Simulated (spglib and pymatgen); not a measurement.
**Na$_{2}$ZnS$_{2}$ in Ibam**

```cif
data_Na8S8Zn4
_chemical_formula_sum 'Na8 Zn4 S8'
_space_group_name_H-M_alt 'Ibam'
_space_group_IT_number 72
_space_group_name_Hall '-I 2 2c'
_cell_length_a 6.38108
_cell_length_b 11.14043
_cell_length_c 5.84793
_cell_angle_alpha 90.000
_cell_angle_beta 90.000
_cell_angle_gamma 90.000
loop_
_space_group_symop_operation_xyz
  'x, y, z'
  '-x, -y, -z'
  '-x, -y, z'
  'x, y, -z'
  'x, -y, -z+1/2'
  '-x, y, z+1/2'
  '-x, y, -z+1/2'
  'x, -y, z+1/2'
  'x+1/2, y+1/2, z+1/2'
  '-x+1/2, -y+1/2, -z+1/2'
  '-x+1/2, -y+1/2, z+1/2'
  'x+1/2, y+1/2, -z+1/2'
  'x+1/2, -y+1/2, -z'
  '-x+1/2, y+1/2, z'
  '-x+1/2, y+1/2, -z'
  'x+1/2, -y+1/2, z'
loop_
_atom_site_label
_atom_site_type_symbol
_atom_site_symmetry_multiplicity
_atom_site_Wyckoff_symbol
_atom_site_fract_x
_atom_site_fract_y
_atom_site_fract_z
_atom_site_occupancy
Na1 Na 8 j 0.34762 0.14177 0.00000 1
Zn1 Zn 4 a 0.00000 0.00000 0.25000 1
S1 S 8 j 0.28599 0.38833 0.00000 1
```

**Question.** Decompose the zone-centre vibrations into irreducible representations and say which are IR or Raman active.

**Answer.** Point group mmm, 10 atoms in the primitive cell, 30 modes. Γ = 4Ag + 5B1g + 3B2g + 3B3g + 2Au + 3B1u + 5B2u + 5B3u. Acoustic: B1u + B2u + B3u. IR active: 2B1u + 4B2u + 4B3u. Raman active: 4Ag + 5B1g + 3B2g + 3B3g. Silent: 2Au. (Labels as in phonopy's character tables, standard setting.)

The structure is the DFT-relaxed one (GGA, GGA+U or r2SCAN) of Materials Project entry mp-8257. (spglib and pymatgen; tolerance 0.01 Å.)
